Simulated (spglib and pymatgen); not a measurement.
This cell was written in a non-standard basis with a shifted origin.

```yaml
crystal:
  lattice:
    - [2.05606, -2.76601, 10.58588]
    - [6.26918, 2.76601, 0.00000]
    - [-10.48230, -2.76601, 10.58588]
  atoms:
    - { symbol: K, position: [0.64933, 0.05492, 0.26233] }
    - { symbol: K, position: [0.15953, 0.38712, 0.08433] }
    - { symbol: K, position: [0.30693, 0.82812, 0.37793] }
    - { symbol: K, position: [0.38693, 0.20882, 0.67863] }
    - { symbol: K, position: [0.50803, 0.61202, 0.96073] }
    - { symbol: Sb, position: [0.95213, 0.04642, 0.95103] }
    - { symbol: Sb, position: [0.01273, 0.83012, 0.67413] }
    - { symbol: Sb, position: [0.80273, 0.61232, 0.66633] }
    - { symbol: Sb, position: [0.86443, 0.39752, 0.38983] }
```

**Question.** What is the symmetry of this crystal? Give space group, standard cell and sites.

**Answer.** Monoclinic, point group m, Pearson symbol mS18; the primitive cell holds 9 atoms. Sites, in one of the equivalent choices of origin:

Space group Cm (No. 8); a = 12.538 Å, b = 5.532 Å, c = 11.393 Å, α = 90.00°, β = 111.70°, γ = 90.00°

```tsv
atom	site	symmetry	x	y	z
K	2a	m	0.3995	0.5000	0.1096
K	2a	m	0.1006	0.0000	0.8935
K	2a	m	0.2480	0.0000	0.3345
K	2a	m	0.2582	0.5000	0.6667
K	2a	m	0.0206	0.0000	0.5128
Sb	2a	m	0.0431	0.5000	0.3241
Sb	2a	m	0.4554	0.0000	0.6752
Sb	2a	m	0.1048	0.5000	0.1093
Sb	2a	m	0.3948	0.0000	0.8915
```

The structure is the DFT-relaxed one (GGA, GGA+U or r2SCAN) of Materials Project entry mp-1223714. (spglib and pymatgen; tolerance 0.01 Å.)
